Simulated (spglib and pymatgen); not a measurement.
Space group P6₃/mmc (No. 194); a = b = 8.337 Å, c = 8.609 Å, α = β = 90.00°, γ = 120.00°

```tsv
atom	site	symmetry	x	y	z
La	2b	-6m2	0.0000	0.0000	0.2500
La	6h	mm2	0.5013	0.0026	0.2500
Si	12k	.m.	0.3318	0.1659	0.0013
Rh	4f	3m.	0.3333	0.6667	0.0051
```

**Question.** List the strongest reflections for Co Kα radiation (λ = 1.79026 Å).

**Answer.** Simulated powder pattern, Co Kα, λ = 1.79026 Å (kinematic, ideal powder, no thermal factors, no anomalous dispersion; the 30 strongest lines at most, above 1 %, up to 2θ = 90°):

```
2θ (°)  I/Imax (%)         hkl
------  ----------  ----------
14.24          5.4  (1 0 -1 0)
24.00          1.8      (0002)
24.80          6.6  (1 1 -2 0)
28.02          2.4  (1 0 -1 2)
28.71           22  (2 0 -2 0)
34.79          5.7  (1 1 -2 2)
37.76          100  (2 0 -2 2)
38.30          1.2  (2 1 -3 0)
43.67          1.5  (3 0 -3 0)
45.71          1.4  (2 1 -3 2)
49.15           13      (0004)
50.44          2.0  (3 0 -3 2)
50.87           34  (2 2 -4 0)
55.82          1.5  (1 1 -2 4)
57.00          1.4  (2 2 -4 2)
57.92          6.7  (2 0 -2 4)
59.46          3.1  (4 0 -4 0)
65.06           21  (4 0 -4 2)
73.43           23  (2 2 -4 4)
74.46          1.2  (4 1 -5 2)
80.67          2.7  (4 0 -4 4)
82.00          2.6  (4 2 -6 0)
84.34           10  (2 0 -2 6)
86.98           20  (4 2 -6 2)
```

Coordinates from mp-1191810 of the Materials Project (computed, not measured). Analysis: spglib and pymatgen, 0.01 Å.
